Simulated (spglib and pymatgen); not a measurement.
An unreduced description of a crystal follows.

```xyz
20
Lattice="-15.0977 6.3068 2.9757 -10.0651 0.0000 5.9514 0.0000 0.0000 5.9514" Properties=species:S:1:pos:R:3 pbc="T T T"
Ge   -12.8225     3.5524     4.7903
Ge   -12.8225     3.5524     7.7660
Ge    -7.7899     0.8816     7.7660
Ge   -14.5165     2.0426     9.2538
Ge   -19.5491     6.0273     9.2538
Ge   -17.8550     4.5175     7.7660
Ge   -17.8550     4.5175    10.7417
Ge   -16.1610     6.0273     6.2781
Ge    -7.7899     0.8816     4.7903
Ge   -11.1284     2.0426     6.2781
La   -10.1228     2.5918     9.2538
La   -15.5221     2.5918    12.2295
La   -15.1554     5.4781     9.2538
La   -20.5547     5.4781    12.2295
Ru    -8.7386     2.7131     6.2781
Ru    -6.8412     2.7131     3.3024
Ru    -2.7573     0.8816     1.8146
Ru   -13.7712     5.3569     6.2781
Ru   -21.9388     5.3569     9.2538
Ru    -2.7573     0.8816     4.7903
```

Reduce this cell to its standard setting and name the space group.

Orthorhombic, point group mmm, Pearson symbol oI40; the primitive cell holds 20 atoms. Sites, in one of the equivalent choices of origin:

Space group Ibam (No. 72); a = 10.065 Å, b = 12.614 Å, c = 5.951 Å, α = β = γ = 90.00°

| atom | site | symmetry | x | y | z |
|---|---|---|---|---|---|
| La | 8j | ..m | 0.2682 | 0.3644 | 0.0000 |
| Ge | 8j | ..m | 0.3317 | 0.0921 | 0.0000 |
| Ge | 8g | .2. | 0.0000 | 0.2883 | 0.2500 |
| Ge | 4a | 222 | 0.0000 | 0.0000 | 0.2500 |
| Ru | 8j | ..m | 0.0943 | 0.1452 | 0.0000 |
| Ru | 4b | 222 | 0.0000 | 0.5000 | 0.2500 |

The structure is the DFT-relaxed one (GGA, GGA+U or r2SCAN) of Materials Project entry mp-621852. Analysis: spglib and pymatgen, 0.01 Å.
